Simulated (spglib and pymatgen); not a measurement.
**Sm$_{9}$Ga$_{4}$ in I4/m**

Space group I4/m (No. 87); a = 11.915 Å, b = 11.915 Å, c = 5.100 Å, α = 90.00°, β = 90.00°, γ = 90.00°

```json
[
 {"atom": "Sm", "site": "2b", "symmetry": "4/m..", "x": "0.0000", "y": "0.0000", "z": "0.5000"},
 {"atom": "Sm", "site": "8h", "symmetry": "m..", "x": "0.1270", "y": "0.4069", "z": "0.0000"},
 {"atom": "Sm", "site": "8h", "symmetry": "m..", "x": "0.1844", "y": "0.1129", "z": "0.0000"},
 {"atom": "Ga", "site": "8h", "symmetry": "m..", "x": "0.3868", "y": "0.2691", "z": "0.0000"}
]
```

Task: List all atoms of the conventional cell.

Result: 26 atoms, in fractional coordinates:

| atom | x | y | z |
|---|---|---|---|
| Sm | 0.0000 | 0.0000 | 0.5000 |
| Sm | 0.5000 | 0.5000 | 0.0000 |
| Sm | 0.0931 | 0.6270 | 0.5000 |
| Sm | 0.1270 | 0.4069 | 0.0000 |
| Sm | 0.3730 | 0.0931 | 0.5000 |
| Sm | 0.4069 | 0.8730 | 0.0000 |
| Sm | 0.5931 | 0.1270 | 0.0000 |
| Sm | 0.6270 | 0.9069 | 0.5000 |
| Sm | 0.8730 | 0.5931 | 0.0000 |
| Sm | 0.9069 | 0.3730 | 0.5000 |
| Sm | 0.1129 | 0.8156 | 0.0000 |
| Sm | 0.1844 | 0.1129 | 0.0000 |
| Sm | 0.3156 | 0.3871 | 0.5000 |
| Sm | 0.3871 | 0.6844 | 0.5000 |
| Sm | 0.6129 | 0.3156 | 0.5000 |
| Sm | 0.6844 | 0.6129 | 0.5000 |
| Sm | 0.8156 | 0.8871 | 0.0000 |
| Sm | 0.8871 | 0.1844 | 0.0000 |
| Ga | 0.1132 | 0.2309 | 0.5000 |
| Ga | 0.2309 | 0.8868 | 0.5000 |
| Ga | 0.2691 | 0.6132 | 0.0000 |
| Ga | 0.3868 | 0.2691 | 0.0000 |
| Ga | 0.6132 | 0.7309 | 0.0000 |
| Ga | 0.7309 | 0.3868 | 0.0000 |
| Ga | 0.7691 | 0.1132 | 0.5000 |
| Ga | 0.8868 | 0.7691 | 0.5000 |

The structure is the DFT-relaxed one (GGA, GGA+U or r2SCAN) of Materials Project entry mp-11415. Analysis: spglib and pymatgen, 0.01 Å.
